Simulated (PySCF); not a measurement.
Gas-phase reaction: (CH3)3SiH + H3SiCCH + H2CSiH2 ⇌ 3 (CH3)2Si

Energies from PySCF (xtb for GFN2), thermal terms from the rigid-rotor harmonic-oscillator model, ideal gas at 1 bar. † marks an energy on the PBE0/def2-TZVP geometry and frequencies; other levels use their own. CCSD(T) freezes the core. 6-31G* has spherical d functions here. All species are closed-shell singlets. B3LYP is the form with VWN-RPA correlation. No R ln 2 is added for the mirror-image form of (CH3)2Si. H2CSiH2, (CH3)2Si: computed as isolated molecules; such fragments, hydroxides, amides, oligomers or adducts are transient or little studied in the gas. CCSD(T) isn't extrapolated to the basis-set limit. The harmonic model lacks anharmonicity and excited electronic states, which grow with temperature; levels with a mode under 35 cm⁻¹ are left out. Internal rotation in (CH3)3SiH, (CH3)2Si is treated as a harmonic vibration of one conformer, which makes the entropy rough.

ΔH° and ΔS° at 298 K: B3LYP/6-31G* 124 kJ, 54 J/K; B3LYP/def2-TZVP† 156 kJ, 46 J/K; CCSD(T)/def2-SVP† 151 kJ, 46 J/K; GFN2-xTB 174 kJ, 52 J/K; HF/def2-TZVP† 181 kJ, 46 J/K.

Problem. With the heat capacities included, give log10 K (1 bar) at 500, 800, 1000, 1200, 2000 K from B3LYP/6-31G*, B3LYP/def2-TZVP†, CCSD(T)/def2-SVP†, GFN2-xTB, HF/def2-TZVP†.

Solution. 
| T (K) | B3LYP/6-31G* | B3LYP/def2-TZVP† | CCSD(T)/def2-SVP† | GFN2-xTB | HF/def2-TZVP† |
|---|---|---|---|---|---|
| 500 | -10.2 | -13.9 | -13.4 | -15.6 | -16.5 |
| 800 | -5.4 | -7.9 | -7.5 | -9.1 | -9.5 |
| 1000 | -3.9 | -5.9 | -5.6 | -7.0 | -7.2 |
| 1200 | -2.9 | -4.6 | -4.4 | -5.7 | -5.7 |
| 2000 | -0.9 | -2.1 | -1.9 | -3.1 | -2.7 |
